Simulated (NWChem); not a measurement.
A series in which one site is exchanged, each optimised at PBE0/def2-SVP with NWChem, gas phase unless a solvent is named. All stand in one matching conformer (torsions within 35°), which need not be the lowest. This build's default masses of Se (78.918 u) and Br (79.917 u) are each other's, which moves their modes by up to 0.6 %.

A: C[CH](C)[ZnH] (C₃H₈Zn; site = Zn)
B: C[CH](C)[MgH] (C3H8Mg; site = Mg)
C: CC(C)[SeH] (C3H8Se; site = Se)
D: [BeH][CH](C)C (C3H8Be; site = Be)

Values for A:

highest harmonic frequency (cm⁻¹), PBE0/def2-SVP: 3123
vertical ionisation energy, ΔSCF, B3LYP/def2-SVP (eV): 8.68
static polarisability, B3LYP/def2-SVPD (bohr³): 66.9
lowest singlet excitation, B3LYP/def2-SVPD, TDA (eV): 4.88

Task: How do these values change for the other members?

Result: 
```
change from A                                              B      C      D
-----------------------------------------------------  -----  -----  -----
highest harmonic frequency (cm⁻¹), PBE0/def2-SVP         -15    +37     +1
vertical ionisation energy, ΔSCF, B3LYP/def2-SVP (eV)  -0.63   0.00  +0.94
static polarisability, B3LYP/def2-SVPD (bohr³)          +5.2   +2.3  -11.1
lowest singlet excitation, B3LYP/def2-SVPD, TDA (eV)   -0.62  -0.19  +0.54
```
